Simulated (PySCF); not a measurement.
Gas-phase reaction: 4 SOF2 + S2 ⇌ 4 SO + 2 SF4

Energies from PySCF, thermal terms from the rigid-rotor harmonic-oscillator model, ideal gas at 1 bar. The comparison is the NASA 1993 polynomial table, which mixes measured and estimated data. After a fit of one offset per element over all species, the range-separated, M06-2X, PBE0/def2-QZVP and CCSD(T)/def2-TZVPP enthalpies, where run, lie to one side of the table for SOF2 (-46 kJ/mol): a fault of the table's entry, another state or a shared error of the levels is possible; this was not checked at source. S°(298 K) at PBE0/def2-TZVP differs from the NASA 1993 table for SF4 (-5 J/mol/K); whether the harmonic model or the table's entry is off was not settled. † marks an energy on the PBE0/def2-TZVP geometry and frequencies. MP2 freezes the core. Open shells (unrestricted): S2 (multiplicity 3), SO (multiplicity 3); the rest are closed-shell singlets. For this reaction the table lies outside the span of B3LYP, CCSD(T), M06-2X, MP2, PBE0, r2SCAN, ωB97M-V, ωB97X-V in their largest bases here; which side is off was not settled. MP2 isn't extrapolated to the basis-set limit; its ΔH°(298 K) is 552.8 kJ in def2-SVP and 726.4 kJ in def2-TZVPP. The harmonic model lacks anharmonicity and excited electronic states, which grow with temperature; levels with a mode under 35 cm⁻¹ are left out. The table's entry may be an old estimate for SOF2, S2, SO, SF4 (not checked at source).

log10 K (1 bar standard state):

```tsv
T (K)	table	HF/def2-TZVP†	MP2/def2-SVP†	MP2/def2-TZVPP†
500	-49.0	-43.6	-50.8	-68.9
600	-39.6	-35.2	-41.1	-56.3
1200	-15.9	-14.0	-17.0	-24.6
1600	-9.9	-8.7	-11.0	-16.6
2500	-3.5	-3.0	-4.5	-8.1
```
Ten kJ in ΔG° is worth 1.04 decades in K at 500 K and 0.21 at 2500 K.
